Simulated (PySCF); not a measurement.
Isomers of C2H2Cl2. All species are isolated molecules in the gas phase. Strings in code marks are SMILES.

The dipole moment from two functionals at the same geometries (r2SCAN-D4/def2-TZVP), both in PySCF: PBE-D3(BJ)/def2-TZVP and r2SCAN-D4/def2-TZVP. 

| species | PBE-D3(BJ)/def2-TZVP (D) |
|---|---|
| `C=C(Cl)Cl` | 1.13 |
| `Cl/C=C/Cl` | 0.00 |
| `Cl/C=C\Cl` | 1.69 |

What does r2SCAN-D4/def2-TZVP give for each?


- `C=C(Cl)Cl`: 1.23
- `Cl/C=C/Cl`: 0.00
- `Cl/C=C\Cl`: 1.82
Over these rows, drawn at random from the members with no instability flagged (it was tested for open shells, ions and some series alone), PBE minus r2SCAN-D4: mean -0.08 D, from -0.13 D to 0.00 D.
